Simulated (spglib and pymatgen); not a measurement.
Simulated powder pattern, Cu Kα, λ = 1.54184 Å (kinematic, ideal powder, no thermal factors, no anomalous dispersion; the 14 strongest lines at most, above 1 %, up to 2θ = 90°):

```
2θ (°)  I/Imax (%)
------  ----------
28.37           20
34.32           62
38.38          100
44.12           35
48.41           33
58.69           10
59.89           26
66.82           10
69.41           19
72.33           33
76.61          8.2
79.77           12
82.21           12
89.11          6.5
```

Which structure gives this pattern?
A. ScB2Ir3, P6/mmm (No. 191), a = b = 5.4297 Å, c = 3.0440 Å, α = β = 90.00°, γ = 120.00°
B. ErGeIr, Pnma (No. 62), a = 6.7932 Å, b = 4.2555 Å, c = 7.5562 Å, α = β = γ = 90.00°
C. ErB2Ir3, P6/mmm (No. 191), a = b = 5.4160 Å, c = 3.1462 Å, α = β = 90.00°, γ = 120.00°

C, ErB2Ir3, P6/mmm (No. 191), a = b = 5.4160 Å, c = 3.1462 Å, α = β = 90.00°, γ = 120.00°

Other candidates: ScB2Ir3, DFT-relaxed, Materials Project mp-1077776; ErGeIr, DFT-relaxed, Materials Project mp-21153.

Coordinates from mp-5197 of the Materials Project (computed, not measured). Analysis: spglib and pymatgen, 0.01 Å.
